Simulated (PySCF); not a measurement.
C2H5S (SMILES [CH2]CS), doublet, geometry from GFN2-xTB. Base run: TPSS/STO-3G in PySCF.

Here is a job for PySCF.
```python
from pyscf import gto, scf, dft

mol = gto.Mole()
mol.atom = '''
    C     1.61539525    0.63943463   -0.03512315
    C     0.21878868    0.89346518    0.00021965
    S    -0.81137019   -0.79030408    0.02102048
    H    -1.99136572   -0.17871072   -0.04841009
    H    -0.12927624    1.36835515    0.91318129
    H    -0.17336809    1.36397293   -0.89715921
    H     2.16151512    0.45934979    0.87196639
    H     2.10931445    0.43449933   -0.96648507
'''
mol.basis = 'sto-3g'
mol.spin = 1
mol.verbose = 4
mol.build()

mf = dft.UKS(mol)
mf.xc = 'tpss'
mf.kernel()
mf.analyze()
```

The base run was repeated with changes; each row names its change, and settings that it needs were set with it.

| change | ΔE vs base (µEh) | grid points | electrons on the grid |
|---|---|---|---|
| base | 0.0 | 96160 | 33.00001 |
| grids.level = 5 | 0.4 | 246704 | 33.00000 |
| grids.radi_method = delley | -0.4 | 103552 | 33.00001 |
| grids.radi_method = mura_knowles | -0.6 | 91624 | 33.00001 |
| grids.atom_grid = (75, 302) | -3.4 | 116080 | 33.00001 |
| grids.prune = dft.gen_grid.sg1_prune | -43.6 | 40632 | 33.00011 |
| grids.radi_method = gauss_chebyshev | -1.4 | 94072 | 33.00001 |
| grids.level = 4 | 0.5 | 164448 | 33.00000 |
| grids.level = 1 | -114 | 29040 | 33.00008 |
| grids.becke_scheme = stratmann | -0.4 | 96160 | 33.00001 |
| grids.level = 7 | 0.4 | 509192 | 33.00000 |

Open shells are given as the SCF converged; they aren't shown to be the lowest states, and a large step between rows can be another state.
